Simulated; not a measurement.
Job for C2H6O2Si2, SMILES [SiH2]1OC=CO[SiH2]1, B3LYP-D3(BJ)/def2-SVP.

Input for the program:
```yaml
crystal:
  periodic: [false, false, false]
  atoms:
    - {symbol: C, position_ang: [0.65878094, -0.08778983, 1.64875825]}
    - {symbol: C, position_ang: [-0.65878088, 0.08778983, 1.64875827]}
    - {symbol: O, position_ang: [-1.46933272, 0.19552302, 0.57084994]}
    - {symbol: Si, position_ang: [-1.14217097, -0.13184800, -1.00968344]}
    - {symbol: Si, position_ang: [1.14217093, 0.13184800, -1.00968348]}
    - {symbol: O, position_ang: [1.46933274, -0.19552302, 0.57084989]}
    - {symbol: H, position_ang: [1.19146262, -0.16570559, 2.58599331]}
    - {symbol: H, position_ang: [-1.19146253, 0.16570559, 2.58599334]}
    - {symbol: H, position_ang: [-2.02236443, 0.84027405, -1.65063214]}
    - {symbol: H, position_ang: [-1.62408277, -1.49855881, -1.25914155]}
    - {symbol: H, position_ang: [1.62408273, 1.49855880, -1.25914160]}
    - {symbol: H, position_ang: [2.02236437, -0.84027405, -1.65063221]}
basis:
  gaussian:
    orbitals: def2-SVP
hamiltonian:
  xc: b3lyp
  dispersion: d3bj
relax: {f_tol: 0.002, max_steps: 200}
```

It prints:

```
WARN dft: RAYON_NUM_THREADS=1 ignored (pool sized by the plan → 1); use --threads N
Functional definition: B3LYP
integrals: 0.09 GiB planned
1283 factors; integrals over basis functions are off by at most 4.0e-4 eV
mean field: 0.62 GiB planned
mean field evaluation 1: about -22006.6554 eV, gradient 5.5e1 eV
mean field evaluation 2: about -21995.3799 eV, gradient 9.4e1 eV
mean field evaluation 4: about -22012.6609 eV, gradient 4.3e0 eV
mean field evaluation 8: about -22012.7240 eV, gradient 3.2e-2 eV
mean field evaluation 16: about -22012.7240 eV, gradient 1.2e-5 eV
mean field -22012.72400186 eV, -808.9526863081 hartree, gradient 1.2e-5 eV, S^2 0.000000; 0 other end points of the search recorded, 0 dependent functions left out
the calculation of the forces begins
reference -22012.72427818 eV, -808.9526964626 hartree; 31, 31 occupied and 91, 91 virtual orbitals, 1283 factors
relax step   1: F+E_penalty+E_count = -22013.30483200 eV  Δ(F+E_penalty+E_count) = +0.000e0 eV  max|allowed force component| = 1.111e0 eV/Å  Δτ_max = 0.0000 Å  (28 SCF iters, accepted)
these checks for a lower state are left out or cut short: starts, cluster_reference, orbital_swaps, neighbouring_geometries, increment
integrals: 0.09 GiB planned
1283 factors; integrals over basis functions are off by at most 4.3e-4 eV
mean field: 0.62 GiB planned
mean field -22012.97888981 eV, -808.9620532676 hartree, gradient 1.5e-5 eV, S^2 0.000000; 0 other end points of the search recorded, 0 dependent functions left out
the calculation of the forces begins
reference -22012.97916966 eV, -808.9620635518 hartree; 31, 31 occupied and 91, 91 virtual orbitals, 1283 factors
relax step   2: F+E_penalty+E_count = -22013.55269668 eV  Δ(F+E_penalty+E_count) = -2.479e-1 eV  max|allowed force component| = 5.322e-1 eV/Å  Δτ_max = 0.1415 Å  (29 SCF iters, accepted)
these checks for a lower state are left out or cut short: starts, cluster_reference, orbital_swaps, neighbouring_geometries, increment
integrals: 0.09 GiB planned
1283 factors; integrals over basis functions are off by at most 4.3e-4 eV
mean field: 0.62 GiB planned
mean field evaluation 32: about -22012.9966 eV, gradient 1.4e-5 eV
mean field -22012.99662005 eV, -808.9627048418 hartree, gradient 1.4e-5 eV, S^2 0.000000; 0 other end points of the search recorded, 0 dependent functions left out
the calculation of the forces begins
reference -22012.99690096 eV, -808.9627151651 hartree; 31, 31 occupied and 91, 91 virtual orbitals, 1283 factors
relax step   3: F+E_penalty+E_count = -22013.56787246 eV  Δ(F+E_penalty+E_count) = -1.518e-2 eV  max|allowed force component| = 2.436e-1 eV/Å  Δτ_max = 0.0468 Å  (30 SCF iters, accepted)
these checks for a lower state are left out or cut short: starts, cluster_reference, orbital_swaps, neighbouring_geometries, increment
integrals: 0.09 GiB planned
1283 factors; integrals over basis functions are off by at most 4.2e-4 eV
mean field: 0.62 GiB planned
mean field -22013.00197750 eV, -808.9629017246 hartree, gradient 9.2e-6 eV, S^2 0.000000; 0 other end points of the search recorded, 0 dependent functions left out
the calculation of the forces begins
reference -22013.00225847 eV, -808.9629120499 hartree; 31, 31 occupied and 91, 91 virtual orbitals, 1283 factors
relax step   4: F+E_penalty+E_count = -22013.57527559 eV  Δ(F+E_penalty+E_count) = -7.403e-3 eV  max|allowed force component| = 1.123e-1 eV/Å  Δτ_max = 0.0736 Å  (29 SCF iters, accepted)
these checks for a lower state are left out or cut short: starts, cluster_reference, orbital_swaps, neighbouring_geometries, increment
integrals: 0.09 GiB planned
1283 factors; integrals over basis functions are off by at most 4.2e-4 eV
mean field: 0.62 GiB planned
mean field -22013.00319614 eV, -808.9629465086 hartree, gradient 1.3e-5 eV, S^2 0.000000; 0 other end points of the search recorded, 0 dependent functions left out
the calculation of the forces begins
reference -22013.00347796 eV, -808.9629568655 hartree; 31, 31 occupied and 91, 91 virtual orbitals, 1283 factors
relax step   5: F+E_penalty+E_count = -22013.57712055 eV  Δ(F+E_penalty+E_count) = -1.845e-3 eV  max|allowed force component| = 8.828e-2 eV/Å  Δτ_max = 0.0290 Å  (30 SCF iters, accepted)
these checks for a lower state are left out or cut short: starts, cluster_reference, orbital_swaps, neighbouring_geometries, increment
integrals: 0.09 GiB planned
1283 factors; integrals over basis functions are off by at most 4.1e-4 eV
mean field: 0.62 GiB planned
mean field -22013.00322298 eV, -808.9629474949 hartree, gradient 1.4e-5 eV, S^2 0.000000; 0 other end points of the search recorded, 0 dependent functions left out
the calculation of the forces begins
reference -22013.00350513 eV, -808.9629578637 hartree; 31, 31 occupied and 91, 91 virtual orbitals, 1283 factors
relax step   6: F+E_penalty+E_count = -22013.57752990 eV  Δ(F+E_penalty+E_count) = -4.093e-4 eV  max|allowed force component| = 3.347e-2 eV/Å  Δτ_max = 0.0158 Å  (30 SCF iters, accepted)
these checks for a lower state are left out or cut short: starts, cluster_reference, orbital_swaps, neighbouring_geometries, increment
integrals: 0.09 GiB planned
1283 factors; integrals over basis functions are off by at most 4.1e-4 eV
mean field: 0.62 GiB planned
mean field -22013.00290203 eV, -808.9629357002 hartree, gradient 9.0e-6 eV, S^2 0.000000; 0 other end points of the search recorded, 0 dependent functions left out
the calculation of the forces begins
reference -22013.00318424 eV, -808.9629460714 hartree; 31, 31 occupied and 91, 91 virtual orbitals, 1283 factors
relax step   7: F+E_penalty+E_count = -22013.57757465 eV  Δ(F+E_penalty+E_count) = -4.475e-5 eV  max|allowed force component| = 8.848e-3 eV/Å  Δτ_max = 0.0108 Å  (25 SCF iters, accepted)
these checks for a lower state are left out or cut short: starts, cluster_reference, orbital_swaps, neighbouring_geometries, increment
integrals: 0.09 GiB planned
1283 factors; integrals over basis functions are off by at most 4.1e-4 eV
mean field: 0.62 GiB planned
mean field evaluation 64: about -22012.9788 eV, gradient 2.3e-1 eV
mean field -22013.00303185 eV, -808.9629404710 hartree, gradient 1.6e-5 eV, S^2 0.000000; 0 other end points of the search recorded, 0 dependent functions left out
the calculation of the forces begins
reference -22013.00331400 eV, -808.9629508398 hartree; 31, 31 occupied and 91, 91 virtual orbitals, 1283 factors
relax step   8: F+E_penalty+E_count = -22013.57760296 eV  Δ(F+E_penalty+E_count) = -2.831e-5 eV  max|allowed force component| = 4.294e-3 eV/Å  Δτ_max = 0.0036 Å  (24 SCF iters, accepted)
these checks for a lower state are left out or cut short: starts, cluster_reference, orbital_swaps, neighbouring_geometries, increment
integrals: 0.09 GiB planned
1283 factors; integrals over basis functions are off by at most 4.1e-4 eV
mean field: 0.62 GiB planned
mean field -22013.00305469 eV, -808.9629413105 hartree, gradient 1.7e-5 eV, S^2 0.000000; 0 other end points of the search recorded, 0 dependent functions left out
the calculation of the forces begins
reference -22013.00333685 eV, -808.9629516796 hartree; 31, 31 occupied and 91, 91 virtual orbitals, 1283 factors
relax step   9: F+E_penalty+E_count = -22013.57760666 eV  Δ(F+E_penalty+E_count) = -3.703e-6 eV  max|allowed force component| = 9.728e-4 eV/Å  Δτ_max = 0.0010 Å  (21 SCF iters, accepted)
integrals: 0.09 GiB planned
1283 factors; integrals over basis functions are off by at most 4.1e-4 eV
mean field: 0.62 GiB planned
mean field -22013.00305469 eV, -808.9629413105 hartree, gradient 1.7e-5 eV, S^2 0.000000; 1 other end points of the search recorded, 0 dependent functions left out
the calculation of the forces begins
reference -22013.00333685 eV, -808.9629516796 hartree; 31, 31 occupied and 91, 91 virtual orbitals, 1283 factors
Total energy: -22013.57788882 eV, -808.9840660749 hartree
Atom 0 at     0.655473    -0.148293     1.689087 Å, force    -0.000459    -0.000053     0.000382 eV/Å
Atom 1 at    -0.655472     0.148293     1.689087 Å, force     0.000459     0.000053     0.000382 eV/Å
Atom 2 at    -1.469728     0.332447     0.607448 Å, force     0.000585    -0.000264     0.000387 eV/Å
Atom 3 at    -1.162766    -0.139096    -0.989486 Å, force    -0.000359     0.000973    -0.000878 eV/Å
Atom 4 at     1.162766     0.139096    -0.989487 Å, force     0.000359    -0.000973    -0.000878 eV/Å
Atom 5 at     1.469728    -0.332447     0.607448 Å, force    -0.000585     0.000264     0.000387 eV/Å
Atom 6 at     1.171167    -0.278752     2.643530 Å, force     0.000237     0.000503     0.000480 eV/Å
Atom 7 at    -1.171167     0.278752     2.643530 Å, force    -0.000237    -0.000503     0.000480 eV/Å
Atom 8 at    -1.990479     0.734518    -1.861653 Å, force     0.000093    -0.000076    -0.000647 eV/Å
Atom 9 at    -1.562596    -1.562052    -1.202782 Å, force    -0.000037    -0.000263     0.000276 eV/Å
Atom 10 at     1.562596     1.562052    -1.202782 Å, force     0.000037     0.000263     0.000276 eV/Å
Atom 11 at     1.990479    -0.734518    -1.861653 Å, force    -0.000093     0.000076    -0.000647 eV/Å
Dipole moment:    -0.000000     0.000000    -0.170428 e Å
```

The calculation finished and met its thresholds.

Cost: around 60 core-seconds (rough).
